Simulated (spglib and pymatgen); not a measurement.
Space group Fm-3m (No. 225); a = b = c = 8.750 Å, α = β = γ = 90.00°

```csv
atom,site,symmetry,x,y,z
Cs,8c,-43m,0.2500,0.2500,0.2500
Na,4b,m-3m,0.5000,0.5000,0.5000
Al,4a,m-3m,0.0000,0.0000,0.0000
F,24e,4m.m,0.0000,0.0000,0.2128
```

Task: Generate every atomic position in the conventional cell.

Result: 40 atoms, in fractional coordinates:

```csv
atom,x,y,z
Cs,0.2500,0.2500,0.2500
Cs,0.2500,0.2500,0.7500
Cs,0.2500,0.7500,0.2500
Cs,0.2500,0.7500,0.7500
Cs,0.7500,0.2500,0.2500
Cs,0.7500,0.2500,0.7500
Cs,0.7500,0.7500,0.2500
Cs,0.7500,0.7500,0.7500
Na,0.0000,0.0000,0.5000
Na,0.0000,0.5000,0.0000
Na,0.5000,0.0000,0.0000
Na,0.5000,0.5000,0.5000
Al,0.0000,0.0000,0.0000
Al,0.0000,0.5000,0.5000
Al,0.5000,0.0000,0.5000
Al,0.5000,0.5000,0.0000
F,0.0000,0.0000,0.2128
F,0.0000,0.0000,0.7872
F,0.0000,0.2128,0.0000
F,0.0000,0.2872,0.5000
F,0.0000,0.5000,0.2872
F,0.0000,0.5000,0.7128
F,0.0000,0.7128,0.5000
F,0.0000,0.7872,0.0000
F,0.2128,0.0000,0.0000
F,0.2128,0.5000,0.5000
F,0.2872,0.0000,0.5000
F,0.2872,0.5000,0.0000
F,0.5000,0.0000,0.2872
F,0.5000,0.0000,0.7128
F,0.5000,0.2128,0.5000
F,0.5000,0.2872,0.0000
F,0.5000,0.5000,0.2128
F,0.5000,0.5000,0.7872
F,0.5000,0.7128,0.0000
F,0.5000,0.7872,0.5000
F,0.7128,0.0000,0.5000
F,0.7128,0.5000,0.0000
F,0.7872,0.0000,0.0000
F,0.7872,0.5000,0.5000
```

Structure: Materials Project mp-1112569, relaxed with DFT. Analysis: spglib and pymatgen, 0.01 Å.
